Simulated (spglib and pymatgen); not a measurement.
An unreduced description of a crystal follows.

```yaml
crystal:
  lattice:
    - [-6.69934, -6.70148, 0.00000]
    - [-6.69934, 6.70148, 0.00000]
    - [13.39868, 0.00000, -3.05267]
  atoms:
    - { symbol: B, position: [0.04636, 0.28609, 0.79190] }
    - { symbol: B, position: [0.28516, 0.04729, 0.79190] }
    - { symbol: B, position: [0.54326, 0.54419, 0.79190] }
    - { symbol: B, position: [0.78826, 0.78919, 0.79190] }
    - { symbol: Nb, position: [0.16576, 0.66669, 0.79190] }
    - { symbol: Nb, position: [0.84246, 0.48999, 0.79190] }
    - { symbol: Nb, position: [0.66576, 0.16669, 0.79190] }
    - { symbol: Nb, position: [0.48906, 0.84339, 0.79190] }
    - { symbol: Ru, position: [0.44596, 0.23229, 0.29190] }
    - { symbol: Ru, position: [0.66576, 0.66669, 0.29190] }
    - { symbol: Ru, position: [0.38196, 0.74269, 0.29190] }
    - { symbol: Ru, position: [0.74176, 0.38289, 0.29190] }
    - { symbol: Ru, position: [0.23136, 0.44689, 0.29190] }
    - { symbol: Ru, position: [0.58976, 0.95049, 0.29190] }
    - { symbol: Ru, position: [0.88556, 0.10109, 0.29190] }
    - { symbol: Ru, position: [0.94956, 0.59069, 0.29190] }
    - { symbol: Ru, position: [0.10016, 0.88649, 0.29190] }
    - { symbol: Ru, position: [0.16576, 0.16669, 0.29190] }
    - { symbol: Sc, position: [0.34046, 0.34139, 0.79190] }
    - { symbol: Sc, position: [0.99106, 0.99199, 0.79190] }
```

Task: Find the space group, the conventional cell and the occupied Wyckoff positions.

Result: Orthorhombic, point group mmm, Pearson symbol oS40; the primitive cell holds 20 atoms. Sites, in one of the equivalent choices of origin:

Space group Cmmm (No. 65); a = 13.399 Å, b = 13.403 Å, c = 3.053 Å, α = 90.00°, β = 90.00°, γ = 90.00°

| atom | site | symmetry | x | y | z |
|---|---|---|---|---|---|
| Sc | 4g | 2mm | 0.1747 | 0.0000 | 0.0000 |
| Nb | 4e | ..2/m | 0.2500 | 0.2500 | 0.0000 |
| Nb | 4i | m2m | 0.0000 | 0.3233 | 0.0000 |
| B | 4g | 2mm | 0.3775 | 0.0000 | 0.0000 |
| B | 4i | m2m | 0.0000 | 0.1194 | 0.0000 |
| Ru | 2c | mmm | 0.0000 | 0.5000 | 0.5000 |
| Ru | 2d | mmm | 0.5000 | 0.5000 | 0.5000 |
| Ru | 8q | ..m | 0.3271 | 0.1073 | 0.5000 |
| Ru | 8q | ..m | 0.1039 | 0.1799 | 0.5000 |

Structure: Materials Project mp-1219294, relaxed with DFT. By spglib and pymatgen, symprec 0.01 Å.
